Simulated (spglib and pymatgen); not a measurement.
An unreduced description of a crystal follows.

```cif
data_Al8CaFe4
_chemical_formula_sum 'Al8 Ca1 Fe4'
_space_group_name_H-M_alt 'P 1'
_space_group_IT_number 1
_cell_length_a 14.09085
_cell_length_b 6.70165
_cell_length_c 8.76470
_cell_angle_alpha 49.162
_cell_angle_beta 21.089
_cell_angle_gamma 61.601
loop_
_space_group_symop_operation_xyz
  'x, y, z'
loop_
_atom_site_label
_atom_site_type_symbol
_atom_site_fract_x
_atom_site_fract_y
_atom_site_fract_z
_atom_site_occupancy
Al1 Al 0.12457 0.53520 0.73099 1
Al2 Al 0.85302 0.80675 0.16461 1
Al3 Al 0.62457 0.03520 0.16461 1
Al4 Al 0.62457 0.03520 0.62151 1
Al5 Al 0.78664 0.87313 0.73099 1
Al6 Al 0.12457 0.53520 0.05513 1
Al7 Al 0.46250 0.19727 0.05513 1
Al8 Al 0.39612 0.26365 0.62151 1
Ca1 Ca 0.12457 0.53520 0.39306 1
Fe1 Fe 0.12457 0.03520 0.89306 1
Fe2 Fe 0.12457 0.03520 0.39306 1
Fe3 Fe 0.62457 0.53520 0.39306 1
Fe4 Fe 0.62457 0.53520 0.89306 1
```

### Question
Determine the space group and list the independent atoms.

### Answer
Tetragonal, point group 4/mmm, Pearson symbol tI26; the primitive cell holds 13 atoms. Sites, in one of the equivalent choices of origin:

Space group I4/mmm (No. 139); a = b = 8.7647 Å, c = 5.0999 Å, α = β = γ = 90.00°

```tsv
atom	site	symmetry	x	y	z
Ca	2a	4/mmm	0.0000	0.0000	0.0000
Al	8i	m2m.	0.0000	0.3379	0.0000
Al	8j	m2m.	0.0000	0.2285	0.5000
Fe	8f	..2/m	0.2500	0.2500	0.2500
```

Coordinates from mp-1104462 of the Materials Project (computed, not measured). Worked out with spglib and pymatgen to 0.01 Å.
